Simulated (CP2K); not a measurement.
Band structure of KPH2SO3 (P1, 8 atoms in the cell).

```
CELL_PARAMETERS angstrom
      4.58215     0.00000     0.00000
      0.14798     4.57976     0.00000
     -1.35871    -1.31551     5.71203
ATOMIC_POSITIONS crystal
  K  0.83970 0.84401 0.60716
  H  0.21243 0.82193 0.18368
  H  0.82848 0.22295 0.19163
  P  0.35052 0.35195 0.10663
  S  0.37892 0.38431 0.80179
  O  0.10028 0.09320 0.10256
  O  0.27501 0.64422 0.27761
  O  0.64882 0.27160 0.27092
```

Level of theory: PBEsol, GPW, DZVP-MOLOPT-SR-GTH basis, GTH-PBE potentials (GTH_POTENTIALS) run with CP2K.

Settings: CUTOFF = 500 Ry; REL_CUTOFF = 40 Ry; SMEAR/METHOD = FERMI_DIRAC; ELECTRONIC_TEMPERATURE = 232.09 K; KPOINTS/SCHEME = MONKHORST-PACK 4 4 3; GAMMA_CENTERED = T; XC_FUNCTIONAL = PBE:PBESOL; K/BASIS_SET = DZVP-MOLOPT-SR-GTH; K/POTENTIAL = GTH-PBE-q9; H/BASIS_SET = DZVP-MOLOPT-SR-GTH; H/POTENTIAL = GTH-PBE-q1; P/BASIS_SET = DZVP-MOLOPT-SR-GTH; P/POTENTIAL = GTH-PBE-q5; S/BASIS_SET = DZVP-MOLOPT-SR-GTH.

The starting cell comes from a database of computed structures (which also holds hypothetical and non-ambient phases and stackings), without a prior relaxation at this level. Its atoms were displaced at random from the sites of space group no. 8. Values carry the incompleteness of an atom-centred basis. The potentials were made for another functional than the one used.

Problem. Predict the gap along the standard path and the places of the band edges.

Solution. The gap along the path is 4.49 eV, from a point between I|I1 and Z to Γ; the smallest direct gap on it is 4.63 eV.

Levels in eV from the top of the valence band on the SCF mesh, bands 17 to 21:
```csv
point,17,18,19,20,21
Γ,-1.59,-1.08,-0.25,-0.10,4.53
Y,-1.50,-0.96,-0.58,-0.14,6.11
F,-1.50,-0.96,-0.57,-0.14,6.12
L,-1.57,-0.94,-0.51,-0.08,6.13
Z,-1.85,-1.12,-0.19,-0.04,5.63
H,-1.49,-0.96,-0.58,-0.15,6.11
Y1,-1.50,-0.96,-0.58,-0.14,6.11
X,-1.41,-1.00,-0.62,-0.20,6.20
```

Higher empty bands are left out: an atom-centred basis made for the valence describes them poorly.
